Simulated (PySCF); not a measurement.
Gas-phase reaction: SnH₂F₂ + SnH₂ + 2 C₂H₆ = 2 SnH₃F + C₄H₁₀ (isobutane)

Method: PySCF energies (xtb for GFN2) plus ideal-gas RRHO corrections (1 bar). † marks an energy on the PBE0/def2-TZVP geometry and frequencies; other levels use their own. MP2 freezes the core. All species are closed-shell singlets. B3LYP is the form with VWN-RPA correlation. Sn: scalar-relativistic def2 core potential, no spin-orbit coupling. SnH₂F₂, SnH₂, SnH₃F: computed as isolated molecules; such fragments, hydroxides, amides, oligomers or adducts are transient or little studied in the gas. MP2 isn't extrapolated to the basis-set limit; its ΔH°(298 K) is -56.1 kJ in def2-SVP and -50.3 kJ in def2-TZVPP. The harmonic model lacks anharmonicity and excited electronic states, which grow with temperature; levels with a mode under 35 cm⁻¹ are left out. Internal rotation in C₂H₆, C₄H₁₀ (isobutane) is treated as a harmonic vibration of one conformer, which makes the entropy rough.

```tsv
level	ΔE electronic, kJ	ΔH°(298 K), kJ	ΔS°(298 K), J/K	ΔG°(2500 K), kJ
B3LYP/def2-TZVP†	0	-9	-155	325
BLYP/def2-TZVP†	17	8	-155	342
GFN2-xTB	52	41	-157	377
HF/def2-TZVP†	-11	-19	-155	315
M06-2X/def2-TZVP†	-32	-41	-155	293
MP2/def2-SVP†	-48	-56	-155	278
PBE/def2-SVP	-23	-31	-155	303
ωB97M-V/def2-TZVP†	-38	-46	-155	287
ωB97X-V/def2-TZVP†	-47	-56	-155	278
```
ΔH° is lowest at MP2/def2-SVP† and highest at GFN2-xTB. No reference value is set beside these.
